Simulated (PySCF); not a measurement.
Cl₅HSi₂, SMILES Cl[SiH](Cl)[Si](Cl)(Cl)Cl. Heavy atoms are numbered as in [Cl:1][SiH:2]([Cl:3])[Si:4]([Cl:5])([Cl:6])[Cl:7]. Hydrogens are named by the atom that carries them.

The structure is a stationary point at ωB97X-D3(BJ)/def2-SVP. The values are those of a single conformer.

Computed with PySCF with HF/def2-TZVP.

ESP charges are fitted to the potential on shells at 1.4 to 2.0 van der Waals radii. Atomic charges (e), one atom of each kind:

| atom | meta-Löwdin | Löwdin | ESP fit | Mulliken | IAO |
|---|---|---|---|---|---|
| Cl1 | -0.31 | 0.23 | -0.07 | -0.27 | -0.34 |
| Si2 (SiH) | 0.75 | -0.40 | 0.11 | 0.57 | 0.84 |
| Si4 | 0.88 | -0.77 | 0.04 | 0.75 | 0.96 |
| Cl5 | -0.30 | 0.26 | -0.03 | -0.25 | -0.32 |
| H on Si2 | -0.11 | -0.04 | 0.07 | 0.00 | -0.15 |

Computed Mayer and Wiberg (Löwdin basis) orders of the bonds:
```
bond     Mayer  Wiberg
-------  -----  ------
Cl1–Si2   1.10    1.82
Si2–Cl3   1.10    1.82
Si2–Si4   0.94    1.04
Si4–Cl5   1.14    1.84
Si4–Cl6   1.12    1.83
Si4–Cl7   1.12    1.83
```
